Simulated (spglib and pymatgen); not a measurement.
Space group Fm-3m (No. 225); a = 6.404 Å, b = 6.404 Å, c = 6.404 Å, α = 90.00°, β = 90.00°, γ = 90.00°

```
atom  site  symmetry       x       y       z
----  ----  --------  ------  ------  ------
Li      8c      -43m  0.2500  0.2500  0.2500
Li      4b      m-3m  0.5000  0.5000  0.5000
Ag      4a      m-3m  0.0000  0.0000  0.0000
```

Problem. Which reflections appear in the electron diffraction pattern down [1 -1 0]?

Solution. one of each Friedel pair, out to 0.76 1/Å (kinematic intensities, thin crystal, no double diffraction; above 0.5 % of the strongest):

```csv
hkl,g (1/Å),d (Å),I (%)
111,0.270,3.697,56
1 1 -1,0.270,3.697,56
002,0.312,3.202,52
220,0.442,2.264,100
113,0.518,1.931,32
1 1 -3,0.518,1.931,32
222,0.541,1.849,30
2 2 -2,0.541,1.849,30
004,0.625,1.601,50
331,0.681,1.469,20
3 3 -1,0.681,1.469,20
224,0.765,1.307,31
2 2 -4,0.765,1.307,31
```

The structure is the DFT-relaxed one (GGA, GGA+U or r2SCAN) of Materials Project entry mp-865875. (spglib and pymatgen; tolerance 0.01 Å.)
